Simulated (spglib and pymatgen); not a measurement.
**CrWO4 in Cmmm**

Space group Cmmm (No. 65); a = 6.4726 Å, b = 6.7082 Å, c = 2.9235 Å, α = β = γ = 90.00°

| atom | site | symmetry | x | y | z |
|---|---|---|---|---|---|
| Cr | 2c | mmm | 0.0000 | 0.5000 | 0.5000 |
| W | 2a | mmm | 0.0000 | 0.0000 | 0.0000 |
| O | 4j | m2m | 0.5000 | 0.2953 | 0.5000 |
| O | 4g | 2mm | 0.2951 | 0.0000 | 0.0000 |

### Question
What layers does a cut along (011) meet, and what is the surface unit cell?

### Answer
Surface mesh 6.473 Å × 7.318 Å, angle 90.0°, area 47.36 Å². The stacking repeats (up to a lateral shift) every 1.340 Å. Layers (atoms within 0.1 Å grouped), per mesh:

```tsv
layer	height (Å)	atoms	gap to next (Å)
1	0.00	Cr O2 W	0.55
2	0.55	O	0.24
3	0.79	O	0.55
```

Coordinates from mp-18785 of the Materials Project (computed, not measured). Worked out with spglib and pymatgen to 0.01 Å.
